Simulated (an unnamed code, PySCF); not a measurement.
This singlet lies 0.83 eV below the relaxed triplet at the level frozen-core CCSD(T)/cc-pVDZ // B3LYP-D3(BJ)/def2-TZVP (unnamed code).

B3LYP has the VWN-RPA correlation part, as in Gaussian. 

Z-matrix (Å, degrees):
```
C
H 1 1.0893
H 1 1.0925 2 109.05
H 1 1.0933 2 109.20 3 117.73
Ge 1 2.0175 2 110.62 3 -119.88
C 5 2.0181 1 93.10 2 171.28
O 6 1.2211 5 98.55 1 -91.08
H 6 1.1109 7 119.84 5 178.78
```
Charge 0, spin multiplicity 1.

Problem. Predict the HOMO, LUMO and dipole moment from B3LYP-D3(BJ)/def2-TZVP run with PySCF 2.14.0.

Solution. 
- HOMO: -6.18 eV
- LUMO: -2.42 eV
- dipole moment: 2.23 D
